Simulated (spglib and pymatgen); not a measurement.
Simulated powder pattern, Fe Kα, λ = 1.93735 Å (kinematic, ideal powder, no thermal factors, no anomalous dispersion; the 14 strongest lines at most, above 1 %, up to 2θ = 90°):

```tsv
2θ (°)	I/Imax (%)
26.06	66
27.90	27
27.95	24
31.28	33
34.70	21
39.90	100
42.38	26
44.78	21
44.80	42
48.31	27
51.53	22
51.58	16
52.58	28
74.17	17
```

Problem. Which structure gives this pattern?
A) Pb4SeBr6, Imm2 (No. 44), a = 4.3745 Å, b = 16.0462 Å, c = 10.1722 Å, α = β = γ = 90.00°
B) AlSeBr7, Pc (No. 7), a = 6.8149 Å, b = 6.6171 Å, c = 14.7042 Å, α = γ = 90.00°, β = 103.30°
C) Nb5PbSe8, C2/m (No. 12), a = 18.5135 Å, b = 3.5064 Å, c = 9.4362 Å, α = γ = 90.00°, β = 103.23°
D) PbSeO4, P2₁/c (No. 14), a = 6.9776 Å, b = 7.4337 Å, c = 8.7850 Å, α = γ = 90.00°, β = 127.29°

Solution. A, Pb4SeBr6, Imm2 (No. 44), a = 4.3745 Å, b = 16.0462 Å, c = 10.1722 Å, α = β = γ = 90.00°

Other candidates: PbSeO4, DFT-relaxed, Materials Project mp-22342; Nb5PbSe8, DFT-relaxed, Materials Project mp-1104699; AlSeBr7, DFT-relaxed, Materials Project mp-29408.

Coordinates from mp-655489 of the Materials Project (computed, not measured). Worked out with spglib and pymatgen to 0.01 Å.
